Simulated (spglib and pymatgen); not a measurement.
```cif
data_Ge8La8
_chemical_formula_sum 'La8 Ge8'
_space_group_name_H-M_alt 'Cmcm'
_space_group_IT_number 63
_space_group_name_Hall '-C 2c 2'
_cell_length_a 4.59201
_cell_length_b 13.84965
_cell_length_c 6.76916
_cell_angle_alpha 90.000
_cell_angle_beta 90.000
_cell_angle_gamma 90.000
loop_
_atom_site_label
_atom_site_type_symbol
_atom_site_symmetry_multiplicity
_atom_site_Wyckoff_symbol
_atom_site_fract_x
_atom_site_fract_y
_atom_site_fract_z
_atom_site_occupancy
La1 La 4 c 0.00000 0.04743 0.25000 1
La2 La 4 c 0.00000 0.22535 0.75000 1
Ge1 Ge 8 f 0.00000 0.40096 0.05604 1
```

Question: How many optical modes are there at Γ, of which symmetry, and which show in IR and Raman spectra?

Answer: Point group mmm, 8 atoms in the primitive cell, 24 modes. Γ = 4Ag + 3B1g + B2g + 4B3g + Au + 4B1u + 4B2u + 3B3u. Acoustic: B1u + B2u + B3u. IR active: 3B1u + 3B2u + 2B3u. Raman active: 4Ag + 3B1g + B2g + 4B3g. Silent: Au. (Labels as in phonopy's character tables, standard setting.)

Coordinates from mp-1084830 of the Materials Project (computed, not measured). (spglib and pymatgen; tolerance 0.01 Å.)
